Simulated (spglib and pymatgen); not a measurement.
K₂CrH₂F₈ in P2₁/c

Space group P2₁/c (No. 14); a = 5.3486 Å, b = 8.1012 Å, c = 8.4266 Å, α = γ = 90.00°, β = 92.67°

```tsv
atom	site	symmetry	x	y	z
K	4e	1	0.0661	0.6869	0.2814
Cr	2d	-1	0.5000	0.0000	0.5000
H	4e	1	0.3782	0.3406	0.4500
F	4e	1	0.4055	0.7277	0.0330
F	4e	1	0.2191	0.4016	0.4403
F	4e	1	0.2065	0.4300	0.0810
F	4e	1	0.6506	0.4948	0.2006
```

**Question.** Expand the sites to the full conventional cell.

**Answer.** 26 atoms, in fractional coordinates:

```json
[
 {"atom": "K", "x": "0.0661", "y": "0.6869", "z": "0.2814"},
 {"atom": "K", "x": "0.0661", "y": "0.8131", "z": "0.7814"},
 {"atom": "K", "x": "0.9339", "y": "0.1869", "z": "0.2186"},
 {"atom": "K", "x": "0.9339", "y": "0.3131", "z": "0.7186"},
 {"atom": "Cr", "x": "0.5000", "y": "0.0000", "z": "0.5000"},
 {"atom": "Cr", "x": "0.5000", "y": "0.5000", "z": "0.0000"},
 {"atom": "H", "x": "0.3782", "y": "0.1594", "z": "0.9500"},
 {"atom": "H", "x": "0.3782", "y": "0.3406", "z": "0.4500"},
 {"atom": "H", "x": "0.6218", "y": "0.6594", "z": "0.5500"},
 {"atom": "H", "x": "0.6218", "y": "0.8406", "z": "0.0500"},
 {"atom": "F", "x": "0.4055", "y": "0.7277", "z": "0.0330"},
 {"atom": "F", "x": "0.4055", "y": "0.7723", "z": "0.5330"},
 {"atom": "F", "x": "0.5945", "y": "0.2277", "z": "0.4670"},
 {"atom": "F", "x": "0.5945", "y": "0.2723", "z": "0.9670"},
 {"atom": "F", "x": "0.2191", "y": "0.0984", "z": "0.9403"},
 {"atom": "F", "x": "0.2191", "y": "0.4016", "z": "0.4403"},
 {"atom": "F", "x": "0.7809", "y": "0.5984", "z": "0.5597"},
 {"atom": "F", "x": "0.7809", "y": "0.9016", "z": "0.0597"},
 {"atom": "F", "x": "0.2065", "y": "0.0700", "z": "0.5810"},
 {"atom": "F", "x": "0.2065", "y": "0.4300", "z": "0.0810"},
 {"atom": "F", "x": "0.7935", "y": "0.5700", "z": "0.9190"},
 {"atom": "F", "x": "0.7935", "y": "0.9300", "z": "0.4190"},
 {"atom": "F", "x": "0.3494", "y": "0.5052", "z": "0.7994"},
 {"atom": "F", "x": "0.3494", "y": "0.9948", "z": "0.2994"},
 {"atom": "F", "x": "0.6506", "y": "0.0052", "z": "0.7006"},
 {"atom": "F", "x": "0.6506", "y": "0.4948", "z": "0.2006"}
]
```

The structure is the DFT-relaxed one (GGA, GGA+U or r2SCAN) of Materials Project entry mp-866709. Analysis: spglib and pymatgen, 0.01 Å.
